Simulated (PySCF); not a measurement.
Gas-phase reaction: 5 CH3CHF2 ⇌ 2 C2HF5 + 6 CH3

Computed with PySCF and rigid-rotor harmonic-oscillator thermochemistry at 1 bar. † marks an energy on the PBE0/def2-TZVP geometry and frequencies; other levels use their own. MP2 freezes the core. 6-31G* has spherical d functions here. Open shells (unrestricted): CH3 (multiplicity 2); the rest are closed-shell singlets. MP2 isn't extrapolated to the basis-set limit.

PBE0/def2-TZVP gives ΔH°(298 K) = 1141 kJ.

### Question
What do BLYP/def2-TZVP†, HF/6-31G*, MP2/def2-SVP† give?

### Answer
BLYP/def2-TZVP†: 1100 kJ; HF/6-31G*: 762 kJ; MP2/def2-SVP†: 1153 kJ. For scale, ΔH°(298 K) is 1141 kJ at this level, 1175 kJ at ωB97M-V/def2-TZVP†, and runs from 762 to 1706 kJ over the 19 levels computed († marks an energy on the PBE0/def2-TZVP geometry).
